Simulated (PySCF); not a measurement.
Gas-phase reaction: ZnBr₂ + F₂ → ZnF₂ + Br₂

Computed with PySCF and rigid-rotor harmonic-oscillator thermochemistry at 1 bar. † marks an energy on the PBE0/def2-TZVP geometry and frequencies; other levels use their own. 6-31G* has spherical d functions here. All species are closed-shell singlets. B3LYP is the form with VWN-RPA correlation. Br, Zn: all electrons, no relativistic terms. The harmonic model lacks anharmonicity and excited electronic states, which grow with temperature; levels with a mode under 35 cm⁻¹ are left out. Soft modes under 120 cm⁻¹ make the harmonic entropy rough for ZnBr₂.

ΔH° and ΔS° at 298 K: B3LYP/6-31G* -287 kJ, -6 J/K; B3LYP/def2-TZVP† -283 kJ, -4 J/K; HF/6-31G* -280 kJ, -5 J/K.

Task: With the heat capacities included, give log10 K (1 bar) at 500, 600, 800, 1200, 1800 K from B3LYP/6-31G*, B3LYP/def2-TZVP†, HF/6-31G*.

Result: 
```
T (K)  B3LYP/6-31G*  B3LYP/def2-TZVP†  HF/6-31G*
-----  ------------  ----------------  ---------
500            29.7              29.4       29.0
600            24.7              24.4       24.1
800            18.4              18.3       18.0
1200           12.1              12.1       11.9
1800            8.0               8.0        7.9
```
